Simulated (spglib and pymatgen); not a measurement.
**Tb5SbAu2: a form to analyse**

```yaml
crystal:
  lattice:
    - [-4.07638, 4.07638, 6.51449]
    - [4.07638, -4.07638, 6.51449]
    - [4.07638, 4.07638, -6.51449]
  atoms:
    - { symbol: Tb, position: [0.50000, 0.50000, 0.00000] }
    - { symbol: Tb, position: [0.00000, 0.00000, 0.00000] }
    - { symbol: Tb, position: [0.51495, 0.01495, 0.81402] }
    - { symbol: Tb, position: [0.48505, 0.98505, 0.18598] }
    - { symbol: Tb, position: [0.01495, 0.20093, 0.50000] }
    - { symbol: Tb, position: [0.98505, 0.79907, 0.50000] }
    - { symbol: Tb, position: [0.20093, 0.70093, 0.18598] }
    - { symbol: Tb, position: [0.79907, 0.29907, 0.81402] }
    - { symbol: Tb, position: [0.70093, 0.51495, 0.50000] }
    - { symbol: Tb, position: [0.29907, 0.48505, 0.50000] }
    - { symbol: Sb, position: [0.25000, 0.25000, 0.00000] }
    - { symbol: Sb, position: [0.75000, 0.75000, 0.00000] }
    - { symbol: Au, position: [0.13627, 0.63627, 0.77254] }
    - { symbol: Au, position: [0.86373, 0.36373, 0.22746] }
    - { symbol: Au, position: [0.63627, 0.86373, 0.50000] }
    - { symbol: Au, position: [0.36373, 0.13627, 0.50000] }
```

Problem. Give the reciprocal lattice vectors (with 2π) and the volume of the Brillouin zone.

Solution. rows in 1/Å:
```
0.0000  0.7707  0.4822
0.7707  0.0000  0.4822
0.7707  0.7707  0.0000
```

Zone volume 0.5729 Å⁻³.

Problem. How many irreducible k-points remain of a Γ-centred 8×8×8 mesh, with time reversal?

Solution. 59 of 512.

Problem. Which high-symmetry points and path would a band plot use?

Solution. This is not unique; one that fits is the path of Hinuma et al. (seekpath, lattice type tI2): Γ–X, X–P, P–N, N–Γ, Γ–M, M–S, S_0–Γ, X–R, G–M.

```json
[
 {"point": "Γ", "k1": "0.0000", "k2": "0.0000", "k3": "0.0000"},
 {"point": "X", "k1": "0.0000", "k2": "0.0000", "k3": "0.5000"},
 {"point": "P", "k1": "0.2500", "k2": "0.2500", "k3": "0.2500"},
 {"point": "N", "k1": "0.0000", "k2": "0.5000", "k3": "0.0000"},
 {"point": "M", "k1": "0.5000", "k2": "0.5000", "k3": "-0.5000"},
 {"point": "S", "k1": "0.3479", "k2": "0.6521", "k3": "-0.3479"},
 {"point": "S_0", "k1": "-0.3479", "k2": "0.3479", "k3": "0.3479"},
 {"point": "R", "k1": "-0.1958", "k2": "0.1958", "k3": "0.5000"},
 {"point": "G", "k1": "0.5000", "k2": "0.5000", "k3": "-0.1958"}
]
```

Structure: Materials Project mp-1179018, relaxed with DFT. Worked out with spglib and pymatgen to 0.01 Å.
